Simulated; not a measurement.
## K3AuS (built on the sites of a database entry of K3AuO): following an unstable mode

Which phase does K3AuS (built on the sites of a database entry of K3AuO) fall into along its unstable mode, and how much energy does it gain?

Method: DFT PBEsol, scalar-relativistic, plane waves, PAW.

This is a report of a sequence of runs, with most program output left out.

The structure was built from a prototype and need not be the compound's stable phase.

## Step 1: The starting structure

The structure is cubic, space group Pm-3m (No. 221). The conventional cell has a = 5.912 Å, b = 5.912 Å, c = 5.912 Å, α = 90.00°, β = 90.00°, γ = 90.00°. Nearest to K lie 2 S at 2.96 Å. Nearest to Au lie 12 K at 4.18 Å. S has 6 K at 2.96 Å nearest. Farther neighbours and most contacts between anions are not listed.

Coordinates:

```cif
data_structure
_symmetry_space_group_name_H-M 'Pm-3m'
_symmetry_Int_Tables_number 221
_cell_length_a 5.9119
_cell_length_b 5.9119
_cell_length_c 5.9119
_cell_angle_alpha 90.000
_cell_angle_beta 90.000
_cell_angle_gamma 90.000
_cell_volume 206.63
loop_
_atom_site_label
_atom_site_type_symbol
_atom_site_symmetry_multiplicity
_atom_site_Wyckoff_symbol
_atom_site_fract_x
_atom_site_fract_y
_atom_site_fract_z
_atom_site_occupancy
K1 K 3 c 0.50000 0.50000 0.00000 1
Au1 Au 1 a 0.00000 0.00000 0.00000 1
S1 S 1 b 0.50000 0.50000 0.50000 1
```

## Step 2: Response at finite wavevector

The cell comes from relaxations at this level that are not shown. Stability and thermal properties need the whole zone. Linear response on a 2×2×2 q mesh gives force constants as far as a supercell of that size would, and the tensors from the zone-centre run are typed in so that the long-range dipole term is interpolated apart.

input.yaml reads:

```yaml
crystal:
  lattice:
    - [5.9119141002, 0.0, 0.0]
    - [0.0, 5.9119141002, 0.0]
    - [0.0, 0.0, 5.9119141002]
  atoms:
    - { symbol: K, position: [0.5, 0.5, 0.0] }
    - { symbol: K, position: [0.0, 0.5, 0.5] }
    - { symbol: K, position: [0.5, 0.0, 0.5] }
    - { symbol: Au, position: [0.0, 0.0, 0.0] }
    - { symbol: S, position: [0.5, 0.5, 0.5] }
kpoints:
  mp_grid: { grid: [4, 4, 4] }
hamiltonian:
  xc: pbesol
scf:
  occupations: { method: fixed }
output:
  eigenvalues: true
phonons:
  method: dfpt
  qmesh: [2, 2, 2]
  temperatures: { t_max: 1000, t_step: 50 }
  qpath:
    path:
      - [[0.0, 0.0, 0.0], [0.0, 0.5, 0.0], [0.5, 0.5, 0.0], [0.0, 0.0, 0.0], [0.5, 0.5, 0.5], [0.0, 0.5, 0.0]]
      - [[0.5, 0.5, 0.5], [0.5, 0.5, 0.0]]
    npoints: 10
  non_analytic_term:
    high_frequency_dielectric_tensor: [[3.47, 0.0, 0.0], [0.0, 3.47, 0.0], [0.0, 0.0, 3.47]]
    born_effective_charges:
      - { species: K, tensor: [[1.1104, 0.0, 0.0], [0.0, 1.1104, 0.0], [0.0, 0.0, 1.1676]] }
      - { species: K, tensor: [[1.1676, 0.0, 0.0], [0.0, 1.1104, 0.0], [0.0, 0.0, 1.1104]] }
      - { species: K, tensor: [[1.1104, 0.0, 0.0], [0.0, 1.1676, 0.0], [0.0, 0.0, 1.1104]] }
      - { species: Au, tensor: [[-1.232, 0.0, 0.0], [0.0, -1.232, 0.0], [0.0, 0.0, -1.232]] }
      - { species: S, tensor: [[-2.1565, 0.0, 0.0], [0.0, -2.1565, 0.0], [0.0, 0.0, -2.1565]] }
    source: "zone-centre run at this cell"
```

Run with:

```bash
$ dft run input.yaml --threads 8 --pin off --max-ram 14336MiB --backend cpu --events-out ev --progress --plain --runs-dir out
```

The job ended after 1.8 min (8 threads of Arm Neoverse N1, shared host; peak memory 1.2 GiB).

Numbers from this step:

- gap on the k-mesh: 1.661 eV
- volume per atom: 41.33 Å³
- sum-rule residual before enforcement: 9.56e-5 eV/Å²
- lowest frequency on the path: -53.27 cm⁻¹
- point group: m-3m
- highest frequency on the path or at a solved wavevector: 262.3 cm⁻¹
- highest optical mode at the zone centre (no LO-TO term): 239.4 cm⁻¹
- lowest optical zone-centre mode: -33.87 cm⁻¹
- lowest mode on the q mesh (acoustic modes at Γ apart): -53.27 cm⁻¹

Frequencies (cm⁻¹) solved at each irreducible wavevector; negative means imaginary. Frequencies by wavevector, by row:

```
q in reciprocal lattice units  star  mode 1  mode 2  mode 3  mode 4  mode 13  mode 14  mode 15
                        0 0 0     1   -33.9   -33.9   -33.9   -21.3    239.4    239.4    239.4
                     0 0 -0.5     3   -28.6   -28.6   -21.7   -21.7    212.9    239.6    239.6
                  0 -0.5 -0.5     3   -52.8   -35.6   -35.6   -11.9    199.9    200.5    239.7
               -0.5 -0.5 -0.5     1   -53.3   -53.3   -53.3   -29.8    201.9    201.9    206.9
```

Interpolated from a 2×2×2 q mesh, with the LO-TO term (at Γ the limit along the path; where Γ stands inside the path, tables give the limit on arrival). The phonon branches at the labelled points (cm⁻¹):

```
    point  branch 1  branch 2  branch 3  branch 4  branch 12  branch 13  branch 14  branch 15
        Γ       -34       -34       -21       -21        100        239        239        262
  halfway       -32       -32       -19       -19        132        240        240        248
        X       -29       -29       -22       -22        187        213        240        240
  halfway       -46       -28       -26       -23        184        206        233        240
        M       -53       -36       -36       -12        200        200        200        240
  halfway       -42       -29       -28       -17        134        225        240        246
        Γ       -34       -34       -21       -21        100        239        239        262
  halfway       -41       -38       -38       -21        135        226        226        246
        R       -53       -53       -53       -30        202        202        202        207
  halfway       -47       -43       -36       -26        183        203        226        237
        X       -29       -29       -22       -22        187        213        240        240
jump to R       -53       -53       -53       -30        202        202        202        207
  halfway       -53       -44       -44       -27        196        201        201        232
        M       -53       -36       -36       -12        200        200        200        240
```

Symmetry leaves 4 wavevectors to solve. The lowest mode among them, the acoustic zeros apart, lies at q = (-0.5, -0.5, -0.5) and is imaginary, 53.3i cm⁻¹, so the energy falls along it.

## Step 3: The mode frozen in, largest atomic shift 0 Å

The mode followed lies at q = (-0.5, -0.5, -0.5) with frequency 53.3i cm⁻¹ and is 3-fold degenerate, the softest among the wavevectors solved. At small amplitude the distorted cell has space group no. 74 by a symmetry search on the positions. The undistorted cell that holds it gives the zero of energy on the same k mesh.

System of this step: K3AuS (built on the sites of a database entry of K3AuO). Symmetry: Pm-3m, No. 221, cubic system. The conventional cell has a = 5.912 Å, b = 5.912 Å, c = 5.912 Å, α = 90.00°, β = 90.00°, γ = 90.00°. Nearest to K lie 2 S at 2.96 Å. Nearest to Au lie 12 K at 4.18 Å. Nearest to S lie 6 K at 2.96 Å. Farther neighbours and most contacts between anions are not listed.

input.yaml reads:

```yaml
crystal:
  lattice:
    - [5.9119141002, 5.9119141002, 0.0]
    - [5.9119141002, 0.0, 5.9119141002]
    - [5.9119141002, 0.0, -5.9119141002]
  atoms:
    - { symbol: K, position: [0.5, 0.0, 0.0] }
    - { symbol: K, position: [0.5, 0.5, 0.5] }
    - { symbol: K, position: [0.5, 0.0, 0.5] }
    - { symbol: K, position: [0.5, 0.5, 0.0] }
    - { symbol: K, position: [0.0, 0.5, 0.0] }
    - { symbol: K, position: [0.0, 0.0, 0.5] }
    - { symbol: Au, position: [0.0, 0.0, 0.0] }
    - { symbol: Au, position: [0.0, 0.5, 0.5] }
    - { symbol: S, position: [0.5, 0.25, 0.75] }
    - { symbol: S, position: [0.5, 0.75, 0.25] }
kpoints:
  mp_grid: { grid: [4, 4, 4] }
hamiltonian:
  xc: pbesol
scf:
  occupations: { method: gaussian, width: 0.02 }
output:
  forces: true
  stress: true
  eigenvalues: true
```

The job ended after 3.5 s (8 threads; peak memory 1.2 GiB).

Numbers from this step:

- pressure: 0.006581 GPa
- gap on the k-mesh: 1.663 eV
- energy from the undistorted cell: 0 meV/atom

At this level the gap is 1.66 eV on the k-mesh of the self-consistent run, which can miss the band edges.

## Step 4: The mode frozen in, largest atomic shift 0.6 Å

The atoms are moved along the unstable eigenvector, the largest shift by 0.6 Å, with the cell fixed.

input.yaml reads:

```yaml
crystal:
  lattice:
    - [5.9119141002, 5.9119141002, 0.0]
    - [5.9119141002, 0.0, 5.9119141002]
    - [5.9119141002, 0.0, -5.9119141002]
  atoms:
    - { symbol: K, position: [0.5717642478, -0.0717642478, -0.0717642478] }
    - { symbol: K, position: [0.4282357522, 0.5717642478, 0.5717642478] }
    - { symbol: K, position: [0.5, 0.0358821239, 0.4641178761] }
    - { symbol: K, position: [0.5, 0.4641178761, 0.0358821239] }
    - { symbol: K, position: [0.0, 0.4641178761, 0.0358821239] }
    - { symbol: K, position: [0.0, 0.0358821239, 0.4641178761] }
    - { symbol: Au, position: [0.0, 0.0, 0.0] }
    - { symbol: Au, position: [0.0, 0.5, 0.5] }
    - { symbol: S, position: [0.5, 0.25, 0.75] }
    - { symbol: S, position: [0.5, 0.75, 0.25] }
kpoints:
  mp_grid: { grid: [4, 4, 4] }
hamiltonian:
  xc: pbesol
scf:
  occupations: { method: gaussian, width: 0.02 }
output:
  forces: true
  stress: true
  eigenvalues: true
```

The job ended after 6.7 s (8 threads; peak memory 1.5 GiB; 50 s of CPU time).

This step gave:

```yaml
pressure: -0.3320 GPa
gap_on_the_k_mesh: 1.650 eV
energy_from_the_undistorted_cell: -23.33 meV/atom
```

The energy, extrapolated to zero smearing, is -23.33 meV/atom against the undistorted cell.

The run ends at a pressure of -0.33 GPa, with forces up to 0.12 eV/Å.

## Step 5: Energy along the mode, all amplitudes (two of the runs are shown above)

An imaginary frequency means negative curvature, so the energy should fall and then rise again as anharmonic terms take over.

This step gave:

| Property | Result |
| --- | --- |
| depth at the lowest point sampled | 23.33 meV/atom |
| largest atomic shift at that point | 0.6 Å |

The energy from the parent by largest atomic shift:

```csv
largest atomic shift (Å),energy from the parent (meV/atom)
0.000,0
0.040,-0.13
0.080,-0.519
0.140,-1.58
0.220,-3.83
0.320,-7.85
0.450,-14.6
0.600,-23.3
```

Displacement at unit largest shift by atom:

| atom | x (Å) | y (Å) | z (Å) | size |
| --- | --- | --- | --- | --- |
| K1 | -0.707 | 0.707 | 0.000 | 1.000 |
| K2 | 0.707 | -0.707 | 0.000 | 1.000 |
| K3 | 0.000 | 0.000 | 0.707 | 0.707 |
| K4 | 0.000 | 0.000 | -0.707 | 0.707 |
| K5 | 0.000 | 0.000 | -0.707 | 0.707 |
| K6 | 0.000 | 0.000 | 0.707 | 0.707 |
| Au7 | 0.000 | 0.000 | 0.000 | 0.000 |
| Au8 | 0.000 | 0.000 | 0.000 | 0.000 |
| S9 | 0.000 | 0.000 | 0.000 | 0.000 |
| S10 | 0.000 | 0.000 | 0.000 | 0.000 |

The lowest of the steps tried is the last one, at 0.6 Å, 23.3 meV/atom below the parent; the bottom of the well need not coincide with a step.

## Step 6: Relaxation from the frozen mode

Starting from the lowest point found, all atoms and the cell are let go, so that strain and other modes of the same symmetry can join in.

Edit input.yaml of step 4 so:

```diff
@@ -21,3 +21,3 @@
 scf:
-  occupations: { method: gaussian, width: 0.02 }
+  occupations: { method: fixed }
 output:
@@ -26 +26,6 @@
   eigenvalues: true
+relax:
+  adjacent_minimum: "off"
+  f_tol: 0.002
+  max_steps: 120
+  cell: { stress_tol: 0.03 }
```

Wall time 72 s (8 threads); peak memory 1.6 GiB.

The steps of the relaxation:

| step | energy less that of the first step (eV) | largest force component (eV/Å) | pressure (GPa) | volume (Å³) |
| --- | --- | --- | --- | --- |
| 1 | 0.0000 | 0.1224 | -0.33 | 413.25 |
| 2 | -0.0495 | 0.1247 | -0.29 | 409.31 |
| 3 | -0.2093 | 0.0931 | -0.15 | 396.48 |
| 4 | -0.2783 | 0.0330 | 0.06 | 385.32 |
| 5 | -0.2827 | 0.0172 | 0.04 | 387.15 |
| 6 | -0.2828 | 0.0112 | -0.01 | 388.35 |
| 7 | -0.2834 | 0.0013 | 0.00 | 387.93 |
| 8 | -0.2834 | 0.0006 | 0.00 | 387.90 |
| 9* | -0.2828 | 0.0006 | 0.00 | 387.90 |

Relaxation steps marked * repeat the geometry before them on a plane-wave basis chosen anew for their cell, so energy and pressure can jump there.

Forces are held to the 8 operations that the run works with; a distortion that breaks them can't arise in this run.

| conventional cell, symmetrised | before | after | change |
| --- | --- | --- | --- |
| a (Å) | 8.361 | 8.227 | -1.6 % |
| b (Å) | 11.824 | 11.508 | -2.7 % |
| c (Å) | 8.361 | 8.194 | -2.0 % |
| volume (Å³/atom) | 41.33 | 38.79 | -6.1 % |

The atoms that moved most (Å, as changes of fractional coordinates times the final cell):

```
atom      dx      dy      dz  length
  K2   0.298  -0.298   0.000   0.421
  K1  -0.298   0.298   0.000   0.421
  K6   0.000   0.000   0.398   0.398
  K3   0.000   0.000   0.398   0.398
  K4   0.000   0.000  -0.398   0.398
  K5   0.000   0.000  -0.398   0.398
 Au8  -0.175   0.175   0.000   0.248
 Au7   0.175  -0.175   0.000   0.248
```

Final coordinates:

```cif
data_structure
_symmetry_space_group_name_H-M 'P 1'
_symmetry_Int_Tables_number 1
_cell_length_a 8.2274
_cell_length_b 8.1740
_cell_length_c 8.1740
_cell_angle_alpha 89.485
_cell_angle_beta 59.784
_cell_angle_gamma 59.784
_cell_volume 387.90
loop_
_atom_site_label
_atom_site_type_symbol
_atom_site_fract_x
_atom_site_fract_y
_atom_site_fract_z
_atom_site_occupancy
K1 K 0.62312 0.87688 0.87688 1
K2 K 0.37688 0.62312 0.62312 1
K3 K 0.50000 0.07049 0.42951 1
K4 K 0.50000 0.42951 0.07049 1
K5 K 0.00000 0.42951 0.07049 1
K6 K 0.00000 0.07049 0.42951 1
Au7 Au 0.96978 0.03022 0.03022 1
Au8 Au 0.03022 0.46978 0.46978 1
S9 S 0.50000 0.25000 0.75000 1
S10 S 0.50000 0.75000 0.25000 1
```

This step gave:

* pressure: -8.58e-4 GPa
* gap on the k-mesh: 1.588 eV
* volume per atom: 38.79 Å³

The distorted start has space group Imma; the relaxation ends in Imma.

## Step 7: What came out

* unstable mode of the parent: q = (-0.5, -0.5, -0.5), 53i cm⁻¹
* depth at the lowest point sampled: 23.3 meV/atom
* largest atomic shift at that point: 0.6 Å
* space group reached (within 0.01 Å): Imma
* energy gained over the parent (first relaxation, on the mesh of the frozen mode): 51.6 meV/atom
* volume per atom, phase reached: 38.8 Å³
* gap on the k-mesh, phase reached: 1.59 eV

In words: Along this mode the structure falls into Imma, 51.6 meV/atom below the parent. At the parent's cell the well is 23.33 meV/atom deep on the steps tried, with its lowest point at a shift of 0.6 Å. That is the last step tried, so the steps alone don't bracket the bottom of the well. Relaxing atoms and cell changes the gain by +28.28 meV/atom against the lowest step (energies at zero smearing). The modes of the phase reached were not computed on this path. Of the 4 patterns followed to their end from this parent, this one reaches the lowest energy. Each path keeps the symmetry of its pattern, so a lower phase may lie along a pattern not tried. Spin-orbit coupling is left out, which can matter for the heavy elements here. The starting cell was built on a prototype and not taken from a measurement, so the phase need not exist.

[Logs are printed without paths, hosts, clocks, repeated set-up lines and the standing remarks that a program may print on its own settings, such as how far it seeks lower states.]

[Hosts, paths, dates, database ids (printed as entryN), source tags and the programs' standing remarks are cut or masked in the printed files.]
